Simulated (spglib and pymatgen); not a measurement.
Total pair distribution g(r) of the ideal crystal, all pairs weighted alike, broadened by a Gaussian of σ = 0.08 Å:

(r (Å), g(r)): (2.2, 0.00); (2.3, 0.04); (2.4, 0.86); (2.5, 4.41); (2.6, 5.36); (2.7, 1.69); (2.8, 0.14); (2.9, 0.00); (3.0, 0.00); (3.1, 0.00); (3.2, 0.15); (3.3, 0.94); (3.4, 1.25); (3.5, 0.35); (3.6, 0.07); (3.7, 0.81); (3.8, 2.90); (3.9, 2.19); (4.0, 0.35); (4.1, 0.08); (4.2, 0.55); (4.3, 1.16); (4.4, 1.99); (4.5, 3.11); (4.6, 1.93); (4.7, 1.26); (4.8, 1.41); (4.9, 0.49); (5.0, 0.27); (5.1, 0.59); (5.2, 0.30); (5.3, 0.03); (5.4, 0.00); (5.5, 0.03); (5.6, 0.43); (5.7, 1.32); (5.8, 1.04); (5.9, 1.16); (6.0, 1.69)

Pick the candidate that matches the pair distribution.
A) Y2CdSe4, Fd-3m, origin choice 1 (No. 227), a = b = c = 11.7366 Å, α = β = γ = 90.00°
B) Cd(InSe2)2, P-42m (No. 111), a = b = 5.8428 Å, c = 6.0275 Å, α = β = γ = 90.00°
C) RbCrSe2, R3m, hexagonal axes (No. 160), a = b = 3.8547 Å, c = 23.2329 Å, α = β = 90.00°, γ = 120.00°
D) Cr2CdSe4, Fd-3m, origin choice 1 (No. 227), a = b = c = 10.8224 Å, α = β = γ = 90.00°

D, Cr2CdSe4, Fd-3m, origin choice 1 (No. 227), a = b = c = 10.8224 Å, α = β = γ = 90.00°

Other candidates: Cd(InSe2)2, DFT-relaxed, Materials Project mp-568032; RbCrSe2, DFT-relaxed, Materials Project mp-1206603; Y2CdSe4, DFT-relaxed, Materials Project mp-1104125.

Structure: Materials Project mp-22605, relaxed with DFT. By spglib and pymatgen, symprec 0.01 Å.
